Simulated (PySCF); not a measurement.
Gas-phase reaction: N2 + H2 = 2 NH

Method: PySCF energies plus ideal-gas RRHO corrections (1 bar). The comparison is the NASA 1993 polynomial table, which mixes measured and estimated data. † marks an energy on the PBE0/def2-TZVP geometry and frequencies; other levels use their own. 6-31G* has spherical d functions here. Open shells (unrestricted): NH (multiplicity 3); the rest are closed-shell singlets. B3LYP is the form with VWN-RPA correlation. The table's entry may be an old estimate for NH (not checked at source).

```tsv
level	ΔH°(298 K), kJ
table	714.1
B3LYP/6-31G*	683.0
B3LYP/def2-TZVP†	689.2
BLYP/def2-TZVP†	717.8
HF/def2-TZVP†	409.1
PBE/def2-TZVP†	719.9
PBE0/def2-QZVP†	?
PBE0/def2-SVP†	?
r2SCAN/def2-TZVP†	?
LDA/def2-TZVP†	?
```

Fill in the missing entries.


- PBE0/def2-QZVP†, ΔH°(298 K), kJ: 665.7
- PBE0/def2-SVP†, ΔH°(298 K), kJ: 669.9
- r2SCAN/def2-TZVP†, ΔH°(298 K), kJ: 669.0
- LDA/def2-TZVP†, ΔH°(298 K), kJ: 797.8
